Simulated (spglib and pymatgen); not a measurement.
**Nd$_{2}$Mn$_{3}$FeSi$_{4}$: one structure**

An unreduced description of a crystal follows.

```
Nd2Mn3FeSi4
1.0
   11.15674     3.51714    -1.90338
   -0.30384    -1.51759     3.64200
   -0.53126    -3.60379    -1.54598
Fe Mn Nd Si
1 3 2 4
Cartesian
  0.33750  -4.16976   2.05519
  0.75505  -1.60907   1.00718
  5.91587  -2.41119   1.10350
  6.33342   0.14950   0.05549
  3.58767  -0.20615   1.82808
  9.19288   1.54825   0.87689
  7.78184   0.70679  -1.74131
  4.77129  -1.45089  -0.74170
 10.38857   0.30164  -1.69266
  2.16456  -1.04573  -0.79035
```

### Question
What is the symmetry of this crystal? Give space group, standard cell and sites.

### Answer
Tetragonal, point group -42m, Pearson symbol tP10; the primitive cell holds 10 atoms. Sites, in one of the equivalent choices of origin:

Space group P-4m2 (No. 115); a = b = 3.957 Å, c = 10.447 Å, α = β = γ = 90.00°

```tsv
atom	site	symmetry	x	y	z
Nd	2g	2mm.	0.0000	0.5000	0.2487
Mn	1d	-4m2	0.0000	0.0000	0.5000
Mn	1a	-4m2	0.0000	0.0000	0.0000
Mn	1c	-4m2	0.5000	0.5000	0.5000
Fe	1b	-4m2	0.5000	0.5000	0.0000
Si	2g	2mm.	0.5000	0.0000	0.1218
Si	2g	2mm.	0.5000	0.0000	0.3744
```

The structure is the DFT-relaxed one (GGA, GGA+U or r2SCAN) of Materials Project entry mp-1220287. By spglib and pymatgen, symprec 0.01 Å.
